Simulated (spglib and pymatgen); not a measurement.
Given:

```cif
data_As4Cl2Cu4La5O4
_chemical_formula_sum 'La5 Cu4 As4 Cl2 O4'
_space_group_name_H-M_alt 'P 1'
_space_group_IT_number 1
_cell_length_a 21.20791
_cell_length_b 21.20791
_cell_length_c 21.20791
_cell_angle_alpha 168.820
_cell_angle_beta 168.820
_cell_angle_gamma 15.836
loop_
_space_group_symop_operation_xyz
  'x, y, z'
loop_
_atom_site_label
_atom_site_type_symbol
_atom_site_fract_x
_atom_site_fract_y
_atom_site_fract_z
_atom_site_occupancy
La1 La 0.63860 0.63860 0.00000 1
La2 La 0.36140 0.36140 0.00000 1
La3 La 0.19590 0.19590 0.00000 1
La4 La 0.80410 0.80410 0.00000 1
La5 La 0.00000 0.00000 0.00000 1
Cu1 Cu 0.56450 0.06450 0.50000 1
Cu2 Cu 0.43550 0.93550 0.50000 1
Cu3 Cu 0.06450 0.56450 0.50000 1
Cu4 Cu 0.93550 0.43550 0.50000 1
As1 As 0.53030 0.53030 0.00000 1
As2 As 0.46970 0.46970 0.00000 1
As3 As 0.09590 0.09590 0.00000 1
As4 As 0.90410 0.90410 0.00000 1
Cl1 Cl 0.72840 0.72840 0.00000 1
Cl2 Cl 0.27160 0.27160 0.00000 1
O1 O 0.16720 0.66720 0.50000 1
O2 O 0.83280 0.33280 0.50000 1
O3 O 0.66720 0.16720 0.50000 1
O4 O 0.33280 0.83280 0.50000 1
```

### Question
Determine the space group and list the independent atoms.

### Answer
Tetragonal, point group 4/mmm, Pearson symbol tI38; the primitive cell holds 19 atoms. Sites, in one of the equivalent choices of origin:

Space group I4/mmm (No. 139); a = b = 4.1318 Å, c = 42.0114 Å, α = β = γ = 90.00°

```json
[
 {"atom": "La", "site": "4e", "symmetry": "4mm", "x": "0.0000", "y": "0.0000", "z": "0.3614"},
 {"atom": "La", "site": "4e", "symmetry": "4mm", "x": "0.0000", "y": "0.0000", "z": "0.1959"},
 {"atom": "La", "site": "2a", "symmetry": "4/mmm", "x": "0.0000", "y": "0.0000", "z": "0.0000"},
 {"atom": "Cu", "site": "8g", "symmetry": "2mm.", "x": "0.0000", "y": "0.5000", "z": "0.0645"},
 {"atom": "As", "site": "4e", "symmetry": "4mm", "x": "0.0000", "y": "0.0000", "z": "0.4697"},
 {"atom": "As", "site": "4e", "symmetry": "4mm", "x": "0.0000", "y": "0.0000", "z": "0.0959"},
 {"atom": "Cl", "site": "4e", "symmetry": "4mm", "x": "0.0000", "y": "0.0000", "z": "0.2716"},
 {"atom": "O", "site": "8g", "symmetry": "2mm.", "x": "0.0000", "y": "0.5000", "z": "0.1672"}
]
```

The structure is the DFT-relaxed one (GGA, GGA+U or r2SCAN) of Materials Project entry mp-1188264. By spglib and pymatgen, symprec 0.01 Å.
